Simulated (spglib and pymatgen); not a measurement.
This cell was written in a non-standard basis with a shifted origin.

```
NiP
1.0
   11.94342     2.96878     0.00000
   23.88683     0.00000     4.88309
   11.94342    -2.96878     0.00000
Ni P
14 14
Cartesian
 17.95395  -0.23154   0.05586
 22.88418  -2.56084   2.40854
  7.49868   0.38003   0.19210
 24.96712   0.40794   2.40854
 14.40914   0.39606   0.12471
 28.40921  -0.25529   2.63365
 31.38551  -0.25529   2.63365
  4.52238   0.38003   0.19210
 14.40913  -0.27132   2.56626
 17.95394   0.35628   2.49741
 34.82760  -0.28319   4.85008
 24.96711  -0.28319   4.85008
 21.49875  -0.27132   2.56626
 21.49875   0.39606   0.12471
  9.48845   1.20832   0.88843
 17.95394  -1.79371   1.70195
 12.92337   1.20892   1.64238
 16.32008   1.16379   1.02516
 33.37528  -1.08358   3.32997
 36.81021  -1.08417   4.08392
 19.58780   1.16379   1.02516
 28.26350   1.92974   3.46670
 22.98451   1.20892   1.64238
 31.53122   1.92974   3.46670
 29.89736  -1.05032   4.14350
 14.47602  -1.76046   0.88843
 26.41944  -1.08358   3.32997
 34.92793   1.88461   4.08392
```

Task: Determine the space group and list the independent atoms.

Result: Orthorhombic, point group mm2, Pearson symbol oS56; the primitive cell holds 28 atoms. Sites, in one of the equivalent choices of origin:

Space group Cmc2₁ (No. 36); a = 23.8868 Å, b = 5.9375 Å, c = 4.8831 Å, α = β = γ = 90.00°

```csv
atom,site,symmetry,x,y,z
Ni,8b,1,0.4377,0.0535,0.4253
Ni,8b,1,0.1484,0.0562,0.4115
Ni,8b,1,0.2064,0.4418,0.3792
Ni,4a,m..,0.0000,0.0495,0.8974
P,8b,1,0.4316,0.3145,0.0959
P,8b,1,0.1456,0.3070,0.0679
P,8b,1,0.2894,0.3069,0.2223
P,4a,m..,0.0000,0.3126,0.2345
```

Coordinates from mp-1194315 of the Materials Project (computed, not measured). Worked out with spglib and pymatgen to 0.01 Å.
